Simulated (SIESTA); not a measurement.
Convergence study of shifted k-point meshes for NaCl (I4mm, 2 atoms in the cell)

```yaml
crystal:
  lattice:
    - [0.00000, 2.82846, 2.82846]
    - [2.82846, 0.00000, 2.82846]
    - [2.82846, 2.82846, 0.00000]
  atoms:
    - { symbol: Na, position: [0.00884, 0.00884, 0.99116] }
    - { symbol: Cl, position: [0.50000, 0.50000, 0.50000] }
```

Method: GGA PBE, numerical atomic orbitals TZP, PseudoDojo PBE standard norm-conserving potentials (rewritten from UPF to PSML) (SIESTA).

Base settings: XC.functional = GGA; XC.authors = PBE; potentials = PseudoDojo PBE standard; PAO.BasisSize = TZP; PAO.EnergyShift = 0.01 Ry; MeshCutoff = 350 Ry; kgrid.MonkhorstPack = 8 8 8; OccupationFunction = FD; ElectronicTemperature = 10 meV; MaxSCFIterations = 150.

Shifted meshes do not hold Γ, so a gap read on them misses any band edge there.

Only quantities that move along the ladder and can be compared are tabulated.

The starting cell has typed, rounded lattice constants, without a prior relaxation at this level. Its lattice was rescaled by up to half a per cent. One atom was moved a little off its site on purpose. Values carry the incompleteness of an atom-centred basis.

Steps (kgrid.MonkhorstPack): 2 2 2 shifted by 0.5 0.5 0.5; 3 3 3 shifted by 0.5 0.5 0.5; 4 4 4 shifted by 0.5 0.5 0.5; 5 5 5 shifted by 0.5 0.5 0.5; 6 6 6 shifted by 0.5 0.5 0.5; 7 7 7 shifted by 0.5 0.5 0.5; 8 8 8 shifted by 0.5 0.5 0.5; 9 9 9 shifted by 0.5 0.5 0.5; 10 10 10 shifted by 0.5 0.5 0.5; 11 11 11 shifted by 0.5 0.5 0.5; 12 12 12 shifted by 0.5 0.5 0.5; 13 13 13 shifted by 0.5 0.5 0.5; 14 14 14 shifted by 0.5 0.5 0.5; 16 16 16 shifted by 0.5 0.5 0.5; 18 18 18 shifted by 0.5 0.5 0.5; 20 20 20 shifted by 0.5 0.5 0.5; 22 22 22 shifted by 0.5 0.5 0.5.

Task: What is the coarsest kgrid.MonkhorstPack that holds the pressure within 0.1 GPa of the last step, with all finer ones?

Result: 3 3 3 shifted by 0.5 0.5 0.5; the step before is off by 0.22 GPa.

Task: What is the coarsest kgrid.MonkhorstPack that holds the free energy within 1 meV/atom of the last step, with all finer ones?

Result: 3 3 3 shifted by 0.5 0.5 0.5; the step before is off by 1.2 meV/atom.

```csv
kgrid.MonkhorstPack,free energy less the last step's (meV/atom),pressure (GPa),gap on the mesh (eV)
2 2 2 shifted by 0.5 0.5 0.5,-1.19,0.32,6.769
3 3 3 shifted by 0.5 0.5 0.5,-0.87,0.11,6.011
4 4 4 shifted by 0.5 0.5 0.5,0.02,0.10,5.658
5 5 5 shifted by 0.5 0.5 0.5,0.06,0.11,5.474
6 6 6 shifted by 0.5 0.5 0.5,0.01,0.10,5.367
7 7 7 shifted by 0.5 0.5 0.5,0.00,0.10,5.300
8 8 8 shifted by 0.5 0.5 0.5,0.00,0.10,5.255
9 9 9 shifted by 0.5 0.5 0.5,0.00,0.10,5.224
10 10 10 shifted by 0.5 0.5 0.5,0.00,0.10,5.201
11 11 11 shifted by 0.5 0.5 0.5,0.00,0.10,5.184
12 12 12 shifted by 0.5 0.5 0.5,0.00,0.10,5.171
13 13 13 shifted by 0.5 0.5 0.5,0.00,0.10,5.160
14 14 14 shifted by 0.5 0.5 0.5,0.00,0.10,5.152
16 16 16 shifted by 0.5 0.5 0.5,0.00,0.10,5.140
18 18 18 shifted by 0.5 0.5 0.5,0.00,0.10,5.132
20 20 20 shifted by 0.5 0.5 0.5,0.00,0.10,5.126
22 22 22 shifted by 0.5 0.5 0.5,0.00,0.10,5.121
```
